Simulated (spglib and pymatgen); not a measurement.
LiCuO2 structure problem

Given:

```
CELL_PARAMETERS angstrom
      2.85291    -1.34858     0.00000
      2.85291     1.34858     0.00000
     -2.70863     0.00000     4.80049
ATOMIC_POSITIONS crystal
  Li 0.00000 0.00000 0.50000
  Cu 0.00000 0.00000 0.00000
  O  0.42472 0.42472 0.74786
  O  0.57528 0.57528 0.25214
```

What is the symmetry of this crystal? Give space group, standard cell and sites.

Monoclinic, point group 2/m, Pearson symbol mS8; the primitive cell holds 4 atoms. Sites, in one of the equivalent choices of origin:

Space group C2/m (No. 12); a = 5.706 Å, b = 2.697 Å, c = 5.512 Å, α = 90.00°, β = 119.43°, γ = 90.00°

```json
[
 {"atom": "Li", "site": "2c", "symmetry": "2/m", "x": "0.5000", "y": "0.5000", "z": "0.5000"},
 {"atom": "Cu", "site": "2a", "symmetry": "2/m", "x": "0.0000", "y": "0.0000", "z": "0.0000"},
 {"atom": "O", "site": "4i", "symmetry": "m", "x": "0.0753", "y": "0.5000", "z": "0.2521"}
]
```

Coordinates from mp-9158 of the Materials Project (computed, not measured). Worked out with spglib and pymatgen to 0.01 Å.
